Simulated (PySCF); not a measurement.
Gas-phase reaction: SiHCl3 + SiH3Cl ⇌ 2 SiH2Cl + Cl2

Computed with PySCF (xtb for GFN2) and rigid-rotor harmonic-oscillator thermochemistry at 1 bar. † marks an energy on the PBE0/def2-TZVP geometry and frequencies; other levels use their own. MP2 freezes the core. Open shells (unrestricted): SiH2Cl (multiplicity 2); the rest are closed-shell singlets. GFN2 has no spin-polarisation term. SiH2Cl: computed as isolated molecules; such fragments, hydroxides, amides, oligomers or adducts are transient or little studied in the gas. MP2 isn't extrapolated to the basis-set limit.

MP2/def2-TZVPP† gives ΔH°(298 K) = 707 kJ.

Task: What do ωB97X-V/def2-TZVP†, GFN2-xTB, ωB97M-V/def2-TZVP† give?

Result: ωB97X-V/def2-TZVP†: 690 kJ; GFN2-xTB: 602 kJ; ωB97M-V/def2-TZVP†: 693 kJ. For scale, ΔH°(298 K) is 707 kJ at this level, 693 kJ at ωB97M-V/def2-TZVP†, and runs from 602 to 707 kJ over the 20 levels computed.
